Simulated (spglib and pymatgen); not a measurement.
## KRb2DyCl6 in Fm-3m

Space group Fm-3m (No. 225); a = b = c = 11.265 Å, α = β = γ = 90.00°

| atom | site | symmetry | x | y | z |
|---|---|---|---|---|---|
| K | 4b | m-3m | 0.5000 | 0.5000 | 0.5000 |
| Rb | 8c | -43m | 0.2500 | 0.2500 | 0.2500 |
| Dy | 4a | m-3m | 0.0000 | 0.0000 | 0.0000 |
| Cl | 24e | 4m.m | 0.0000 | 0.0000 | 0.2338 |

Q: How many optical modes are there at Γ, of which symmetry, and which show in IR and Raman spectra?

A: Point group m-3m, 10 atoms in the primitive cell, 30 modes. Γ = A1g + Eg + T1g + 2T2g + 5T1u + T2u. Acoustic: T1u. IR active: 4T1u. Raman active: A1g + Eg + 2T2g. Silent: T1g + T2u. (Labels as in phonopy's character tables, standard setting.)

Coordinates from mp-1114044 of the Materials Project (computed, not measured). By spglib and pymatgen, symprec 0.01 Å.
